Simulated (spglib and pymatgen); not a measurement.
Space group P2₁/c (No. 14); a = 6.343 Å, b = 7.234 Å, c = 6.283 Å, α = γ = 90.00°, β = 110.15°

```json
[
 {"atom": "Ca", "site": "4e", "symmetry": "1", "x": "0.7503", "y": "0.3771", "z": "0.0024"},
 {"atom": "H", "site": "4e", "symmetry": "1", "x": "0.0687", "y": "0.5298", "z": "0.3856"},
 {"atom": "H", "site": "4e", "symmetry": "1", "x": "0.1125", "y": "0.1852", "z": "0.2445"},
 {"atom": "H", "site": "4e", "symmetry": "1", "x": "0.3718", "y": "0.2647", "z": "0.1603"},
 {"atom": "H", "site": "4e", "symmetry": "1", "x": "0.4656", "y": "0.4131", "z": "0.3608"},
 {"atom": "N", "site": "4e", "symmetry": "1", "x": "0.0253", "y": "0.6157", "z": "0.2477"},
 {"atom": "N", "site": "4e", "symmetry": "1", "x": "0.4975", "y": "0.3597", "z": "0.2242"}
]
```

Primitive lattice vectors (Å):
```
 6.3432   0.0000   0.0000
 0.0000   7.2337   0.0000
-2.1642   0.0000   5.8989
```

Task: Compute the reciprocal basis b1, b2, b3 (a_i·b_j = 2π δ_ij).

Result: rows in 1/Å:
```
0.9905  0.0000  0.3634
0.0000  0.8686  0.0000
0.0000  0.0000  1.0651
```

Zone volume 0.9164 Å⁻³.

Task: Reduce the Γ-centred 4×3×4 Monkhorst–Pack mesh by symmetry and time reversal: how many points are left?

Result: 20 of 48.

Structure: Materials Project mp-644307, relaxed with DFT. Analysis: spglib and pymatgen, 0.01 Å.
